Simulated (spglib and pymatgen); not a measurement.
```cif
data_Bi4Fe4O12
_chemical_formula_sum 'Fe4 Bi4 O12'
_space_group_name_H-M_alt 'Pnma'
_space_group_IT_number 62
_space_group_name_Hall '-P 2ac 2n'
_cell_length_a 5.67645
_cell_length_b 7.79673
_cell_length_c 5.43633
_cell_angle_alpha 90.000
_cell_angle_beta 90.000
_cell_angle_gamma 90.000
loop_
_atom_site_label
_atom_site_type_symbol
_atom_site_symmetry_multiplicity
_atom_site_Wyckoff_symbol
_atom_site_fract_x
_atom_site_fract_y
_atom_site_fract_z
_atom_site_occupancy
Fe1 Fe 4 b 0.00000 0.00000 0.50000 1
Bi1 Bi 4 c 0.05280 0.25000 0.01038 1
O1 O 4 c 0.02932 0.75000 0.39936 1
O2 O 8 d 0.30270 0.04840 0.30734 1
```

Question: How many optical modes are there at Γ, of which symmetry, and which show in IR and Raman spectra?

Answer: Point group mmm, 20 atoms in the primitive cell, 60 modes. Γ = 7Ag + 5B1g + 7B2g + 5B3g + 8Au + 10B1u + 8B2u + 10B3u. Acoustic: B1u + B2u + B3u. IR active: 9B1u + 7B2u + 9B3u. Raman active: 7Ag + 5B1g + 7B2g + 5B3g. Silent: 8Au. (Labels as in phonopy's character tables, standard setting.)

Coordinates from mp-645159 of the Materials Project (computed, not measured). Worked out with spglib and pymatgen to 0.01 Å.
